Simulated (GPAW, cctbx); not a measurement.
## How far are the atoms of Mg3CdO4 from free atoms?

Question: by how much does bonding change the structure factors of Mg3CdO4?

The cell is our own: ordered rocksalt alloy in the eight-atom cube, 1 of 4 Mg sites given to Cd. All numbers below are calculated.

**1. Relax the structure**

The density hangs on the geometry, so cell and atoms are relaxed first, with the symmetry held. The cutoff is set higher than for the density because stress converges slowly with plane waves.

Settings: GPAW 26.7.0, PBE, 900 eV, 5×5×5 k-points, Fermi–Dirac width 0.02 eV, BFGS to 0.02 eV/Å.

```text
cell
1.0
     4.387000000    0.000000000    0.000000000
     0.000000000    4.387000000    0.000000000
     0.000000000    0.000000000    4.387000000
Cd O Mg
1 4 3
Direct
0.000000000 0.000000000 0.000000000
0.500000000 0.000000000 0.000000000
0.500000000 0.500000000 0.500000000
0.000000000 0.000000000 0.500000000
0.000000000 0.500000000 0.000000000
0.000000000 0.500000000 0.500000000
0.500000000 0.000000000 0.500000000
0.500000000 0.500000000 0.000000000
```

```console
$ OMP_NUM_THREADS=1 mpirun -n 4 gpaw python run.py > gpaw.log
```

```text
BFGS:    0      -43.800586        0.347410
BFGS:    1      -43.805623        0.327947
BFGS:    2      -43.847724        0.010521
cell  4.4358 4.4358 4.4358  90.00 90.00 90.00
volume 87.283 A^3, largest force 0.000 eV/A, largest stress 0.15 GPa
```

After 2 steps the volume has changed by +3.4 % and the energy by -0.047 eV; the largest stress left is 0.15 GPa. It took 30 s on 4 cores of Intel(R) Xeon(R) Platinum 8375C CPU @ 2.90GHz (Ice Lake) (shared host), peak memory 0.96 GiB.

Relaxed structure: Pm-3m (no. 221), a = 4.4358 Å, b = 4.4358 Å, c = 4.4358 Å, α = 90.00°, β = 90.00°, γ = 90.00°.

| atom | mult. | x | y | z |
| --- | --- | --- | --- | --- |
| Cd1 | 1 | 0 | 0 | 0 |
| Mg1 | 3 | 0 | 1/2 | 1/2 |
| O1 | 3 | 1/2 | 0 | 0 |
| O2 | 1 | 1/2 | 1/2 | 1/2 |

**2. The all-electron density**

X-rays see the whole electron density, so the PAW density is rebuilt with its core regions. Subtracting spherical free atoms from the same code cancels the cores and leaves the deformation density Δρ, the part due to bonding.

Settings: PBE, 600 eV, 5×5×5 k-points, Fermi–Dirac width 0.02 eV; primitive cell of 8 atoms.

```console
$ OMP_NUM_THREADS=1 mpirun -n 4 gpaw python run.py > gpaw.log
```

```text
|iter:   1|       0s |  -49.299958 | +0.30 |       |
|iter:   2|       1s |  -47.652402 | -1.33 | -0.96 |
|iter:   3|       1s |  -43.521453 | -0.43 | -1.02 |
...
|iter:  10|       6s |  -43.505765c| -6.50 | -4.62c|
|iter:  11|       6s |  -43.505765c| -7.12 | -5.49c|
|iter:  12|       7s |  -43.505765c| -7.64c| -5.94c|
```

```text
grid (54, 54, 54)  electrons 116.000  moved by bonding 2.096 e
deformation density beyond 0.5 A of the nuclei: max 0.185, min -0.094 e/A^3
atom        x       y       z   Voronoi charge  moment
Cd1    0.0000  0.0000  0.0000      0.457       0.00
Mg2    0.0000  0.5000  0.5000      0.404       0.00
Mg3    0.5000  0.0000  0.5000      0.404       0.00
Mg4    0.5000  0.5000  0.0000      0.404       0.00
O 5    0.5000  0.0000  0.0000     -0.410       0.00
O 6    0.5000  0.5000  0.5000     -0.440       0.00
O 7    0.0000  0.0000  0.5000     -0.410       0.00
O 8    0.0000  0.5000  0.0000     -0.410       0.00
mean inner potential of superposed free atoms 17.654 V
total magnetic moment 0.000 muB
```

Deformation density in a plane through the shortest contact of the Cd atom at the origin, in 0.01 e/Å³ (clipped at ±99); x from -1.6 to 3.8 Å, y from 2.4 down to -2.4 Å:

```text
 -2   0  10  16   .   .  17   9  -2  -1   .   .  -1  -3   7  16
 -3  -1  10  16   .   .  17   8  -2  -2   .   .  -1  -3   6  16
 -6  -3   3   9  12  12   9   2  -4  -6  -2  -2  -6  -4   1   8
 -2  -3  -2   0   2   2  -1  -2  -3  -2   0   1  -2  -3  -3  -1
  5  -1  -5  -8  -6  -7  -8  -5  -1   6  12  12   7   0  -4  -7
 10   1  -7  -1   .   .  -3  -6   3  11  11   .  12   5  -5  -5
 13   4  -7  21   .   .  15  -7   5  12   .   .   9   6  -6   9
 10   1  -7  -1   .   .  -3  -6   3  11  11   .  12   5  -5  -5
  5  -1  -5  -8  -6  -7  -8  -5  -1   6  12  12   7   0  -4  -7
 -2  -3  -2   0   2   2  -1  -2  -3  -2   0   1  -2  -3  -3  -1
 -6  -3   3   9  12  12   9   2  -4  -6  -2  -2  -6  -4   1   8
 -3  -1  10  16   .   .  17   8  -2  -2   .   .  -1  -3   6  16
 -2   0  10  16   .   .  17   9  -2  -1   .   .  -1  -3   7  16
```

Atoms in or within 0.15 Å of the plane: Cd (0.0, 0.0), Mg (2.2, 2.2), Mg (2.2, -2.2), O (2.2, 0.0), O (0.0, 2.2), O (0.0, -2.2) Å. Dots mark points within about 0.45 Å of a nucleus; large values next to them are atomic features.

O gains most (-0.42 e) and Cd loses most (+0.46 e), in averages over each element's sites; O is the most electronegative element, but the order of the others doesn't follow electronegativity. Such charges fall far short of formal ones, since overlapping free atoms already put density on their neighbours. Along the shortest contact from the Cd atom at the map's origin, Cd–O at 2.22 Å, Δρ is -0.01 e/Å³ at the midpoint; the highest value on the line, +0.23, lies at the edge of the range, 0.5 Å from Cd, and is an atomic rather than a bond feature: little piles up between the atoms. At the midpoints of other shortest contacts it is +0.03 (Mg–O, 2.22 Å) and -0.03 (Cd–Mg, 3.14 Å) e/Å³. Point values carry grid noise of about 0.01 e/Å³. The run needed 12 iterations, 14 s.

**3. Structure factors**

The Fourier components of Δρ, added to those of the free atoms, give the static X-ray structure factors; the Mott–Bethe relation turns them into the Fourier components V of the potential that fast electrons feel.

```text
static structure factors of the conventional cell: F in electrons, V (Mott-Bethe) in volts
   h  k  l      d  |F| table  |F| free   |F| DFT   change   |V| free  |V| DFT  change %
   0  1  0  4.4358    33.891    33.891    33.826   -0.066     2.179    2.247      3.1
   0  1  1  3.1366    32.018    31.998    31.993   -0.005     2.068    2.070      0.1
   1  1  1  2.5610    42.811    42.898    41.487   -1.411     3.135    3.621     15.5
   0  2  0  2.2179    83.404    83.165    84.245    1.080     8.482    8.203     -3.3
   0  2  1  1.9838    27.837    27.802    27.885    0.083     1.694    1.677     -1.0
   1  2  1  1.8109    26.794    26.765    26.870    0.105     1.590    1.572     -1.1
   0  2  2  1.5683    69.292    69.139    69.354    0.215     6.053    6.025     -0.5
   1  2  2  1.4786    24.339    24.335    24.440    0.105     1.339    1.327     -0.9
   0  3  0  1.4786    24.339    24.335    24.325   -0.010     1.339    1.340      0.1
   0  3  1  1.4027    23.688    23.694    23.706    0.012     1.272    1.270     -0.1
   1  3  1  1.3374    36.198    36.085    36.322    0.237     1.495    1.473     -1.5
   2  2  2  1.2805    60.180    60.122    60.078   -0.044     4.812    4.815      0.1
   0  3  2  1.2303    22.085    22.117    22.141    0.025     1.104    1.102     -0.2
   1  3  2  1.1855    21.644    21.682    21.714    0.032     1.057    1.054     -0.2
```

The largest X-ray change is -1.41 e on 111, 3.3 % of |F|. For electrons V goes as (Z − F)/g², so a change of F counts against Z − F, which is small at low angle and wherever the atoms' terms cancel: |V| of 111 moves by +15.5 % (3.13 to 3.62 V) against -3.3 % in |F|. The tabulated Hartree–Fock atoms differ from the free DFT atoms by up to 0.24 e, so the choice of reference atom matters too.

**4. Answer**

Bonding moves 2.10 e in the primitive cell of Mg3CdO4 and changes the structure factors of the conventional cell in the table above by at most 1.41 e (111, 3.3 %). The shortest bond, Cd–O, has Δρ = -0.01 e/Å³ at its midpoint. Limits: static density, frozen cores, no spin–orbit coupling.

[Outputs are excerpts: Python notices, other lines and further rows are left out; steps that failed or that the build refused (PBEsol, TPSS) are not shown.]

[Logs are printed without paths, hosts, clocks, repeated set-up lines and the standing remarks that a program may print on its own settings, such as how far it seeks lower states.]
